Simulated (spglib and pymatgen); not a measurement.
Simulated powder pattern, Fe Kα, λ = 1.93735 Å (kinematic, ideal powder, no thermal factors, no anomalous dispersion; the 14 strongest lines at most, above 1 %, up to 2θ = 90°):

| 2θ (°) | I/Imax (%) |
|---|---|
| 30.36 | 39 |
| 31.32 | 39 |
| 36.26 | 27 |
| 40.76 | 100 |
| 42.97 | 29 |
| 43.95 | 65 |
| 45.95 | 60 |
| 47.41 | 89 |
| 49.10 | 31 |
| 53.46 | 18 |
| 62.91 | 34 |
| 63.16 | 20 |
| 68.87 | 22 |
| 86.63 | 20 |

To which candidate does the pattern belong?
A. SmCoSi, P4/nmm, origin choice 1 (No. 129), a = b = 4.0276 Å, c = 6.7964 Å, α = β = γ = 90.00°
B. Sm3GaC, Pm-3m (No. 221), a = b = c = 5.0022 Å, α = β = γ = 90.00°
C. SmCoC2, Cc (No. 9), a = 5.2832 Å, b = 5.2891 Å, c = 7.3237 Å, α = γ = 90.00°, β = 101.51°
D. Sm(CoB)2, I4/mmm (No. 139), a = b = 3.5553 Å, c = 9.7121 Å, α = β = γ = 90.00°

C, SmCoC2, Cc (No. 9), a = 5.2832 Å, b = 5.2891 Å, c = 7.3237 Å, α = γ = 90.00°, β = 101.51°

Other candidates: Sm3GaC, DFT-relaxed, Materials Project mp-10602; SmCoSi, DFT-relaxed, Materials Project mp-1019108; Sm(CoB)2, DFT-relaxed, Materials Project mp-4073.

The structure is the DFT-relaxed one (GGA, GGA+U or r2SCAN) of Materials Project entry mp-1079121. Worked out with spglib and pymatgen to 0.01 Å.
